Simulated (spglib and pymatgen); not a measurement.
# EuHfF7 in P2₁

Space group P2₁ (No. 4); a = 6.1309 Å, b = 5.7159 Å, c = 8.2626 Å, α = γ = 90.00°, β = 102.24°

| atom | site | symmetry | x | y | z |
|---|---|---|---|---|---|
| Eu | 2a | 1 | 0.3426 | 0.8004 | 0.3122 |
| Hf | 2a | 1 | 0.8108 | 0.2900 | 0.2247 |
| F | 2a | 1 | 0.4497 | 0.1210 | 0.4698 |
| F | 2a | 1 | 0.0604 | 0.0668 | 0.2295 |
| F | 2a | 1 | 0.0399 | 0.5419 | 0.2381 |
| F | 2a | 1 | 0.4463 | 0.0058 | 0.7845 |
| F | 2a | 1 | 0.2429 | 0.8020 | 0.0204 |
| F | 2a | 1 | 0.1368 | 0.7894 | 0.5290 |
| F | 2a | 1 | 0.6172 | 0.0063 | 0.2115 |

Problem. How many optical modes are there at Γ, of which symmetry, and which show in IR and Raman spectra?

Solution. Point group 2, 18 atoms in the primitive cell, 54 modes. Γ = 27A + 27B. Acoustic: A + 2B. IR active: 26A + 25B. Raman active: 26A + 25B. Silent: none. (Labels as in phonopy's character tables, standard setting.)

The structure is the DFT-relaxed one (GGA, GGA+U or r2SCAN) of Materials Project entry mp-1212722. By spglib and pymatgen, symprec 0.01 Å.
